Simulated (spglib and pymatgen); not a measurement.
Given:

```yaml
crystal:
  lattice:
    - [7.59580, 0.00000, 0.00000]
    - [0.00000, 4.50479, 0.00000]
    - [0.00000, 0.00000, 8.37157]
  atoms:
    - { symbol: Eu, position: [0.51603, 0.25000, 0.18342] }
    - { symbol: Eu, position: [0.48397, 0.75000, 0.81658] }
    - { symbol: Eu, position: [0.98397, 0.75000, 0.68342] }
    - { symbol: Eu, position: [0.01603, 0.25000, 0.31658] }
    - { symbol: Mg, position: [0.64470, 0.25000, 0.56425] }
    - { symbol: Mg, position: [0.35530, 0.75000, 0.43575] }
    - { symbol: Mg, position: [0.85530, 0.75000, 0.06425] }
    - { symbol: Mg, position: [0.14470, 0.25000, 0.93575] }
    - { symbol: Si, position: [0.77695, 0.25000, 0.88941] }
    - { symbol: Si, position: [0.22305, 0.75000, 0.11059] }
    - { symbol: Si, position: [0.72305, 0.75000, 0.38941] }
    - { symbol: Si, position: [0.27695, 0.25000, 0.61059] }
```

Question: Determine the space group and list the independent atoms.

Answer: Orthorhombic, point group mmm, Pearson symbol oP12; the primitive cell holds 12 atoms. Sites, in one of the equivalent choices of origin:

Space group Pnma (No. 62); a = 7.5958 Å, b = 4.5048 Å, c = 8.3716 Å, α = β = γ = 90.00°

```
atom  site  symmetry       x       y       z
----  ----  --------  ------  ------  ------
Eu      4c       .m.  0.0160  0.2500  0.3166
Mg      4c       .m.  0.1447  0.2500  0.9357
Si      4c       .m.  0.2230  0.7500  0.1106
```

The structure is the DFT-relaxed one (GGA, GGA+U or r2SCAN) of Materials Project entry mp-1102652. Analysis: spglib and pymatgen, 0.01 Å.
